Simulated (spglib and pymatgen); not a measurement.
Space group Pnna (No. 52); a = 7.710 Å, b = 9.921 Å, c = 9.943 Å, α = β = γ = 90.00°

```csv
atom,site,symmetry,x,y,z
In,4c,..2,0.2500,0.0000,0.1862
In,4d,2..,0.6883,0.2500,0.2500
Cl,8e,1,0.0006,0.0474,0.3194
Cl,8e,1,0.3400,0.1865,0.0522
```

List all atoms of the conventional cell.

24 atoms, in fractional coordinates:

```csv
atom,x,y,z
In,0.2500,0.0000,0.1862
In,0.2500,0.5000,0.3138
In,0.7500,0.0000,0.8138
In,0.7500,0.5000,0.6862
In,0.1883,0.2500,0.7500
In,0.3117,0.7500,0.7500
In,0.6883,0.2500,0.2500
In,0.8117,0.7500,0.2500
Cl,0.0006,0.0474,0.3194
Cl,0.0006,0.4526,0.1806
Cl,0.4994,0.5474,0.1806
Cl,0.4994,0.9526,0.3194
Cl,0.5006,0.0474,0.6806
Cl,0.5006,0.4526,0.8194
Cl,0.9994,0.5474,0.8194
Cl,0.9994,0.9526,0.6806
Cl,0.1600,0.6865,0.4478
Cl,0.1600,0.8135,0.0522
Cl,0.3400,0.1865,0.0522
Cl,0.3400,0.3135,0.4478
Cl,0.6600,0.6865,0.5522
Cl,0.6600,0.8135,0.9478
Cl,0.8400,0.1865,0.9478
Cl,0.8400,0.3135,0.5522
```

Structure: Materials Project mp-1212122, relaxed with DFT. By spglib and pymatgen, symprec 0.01 Å.
